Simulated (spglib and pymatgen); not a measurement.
An unreduced description of a crystal follows.

```xyz
5
Lattice="-3.3338 2.4212 0.6050 5.2102 -0.6551 2.6665 1.1759 5.4407 -0.9610" Properties=species:S:1:pos:R:3 pbc="T T T"
Co    -0.0232     4.0725     1.0576
La     0.1076     0.9280     0.0296
Si     3.5851     5.5079     0.8637
Si     2.0227     3.5278     0.1783
Si     4.6278     3.2003     1.5115
```

Find the space group, the conventional cell and the occupied Wyckoff positions.

Tetragonal, point group 4mm, Pearson symbol tI10; the primitive cell holds 5 atoms. Sites, in one of the equivalent choices of origin:

Space group I4mm (No. 107); a = b = 4.164 Å, c = 9.641 Å, α = β = γ = 90.00°

```csv
atom,site,symmetry,x,y,z
La,2a,4mm,0.0000,0.0000,0.0050
Co,2a,4mm,0.0000,0.0000,0.6619
Si,2a,4mm,0.0000,0.0000,0.4253
Si,4b,2mm.,0.0000,0.5000,0.2614
```

Structure: Materials Project mp-1068559, relaxed with DFT. (spglib and pymatgen; tolerance 0.01 Å.)
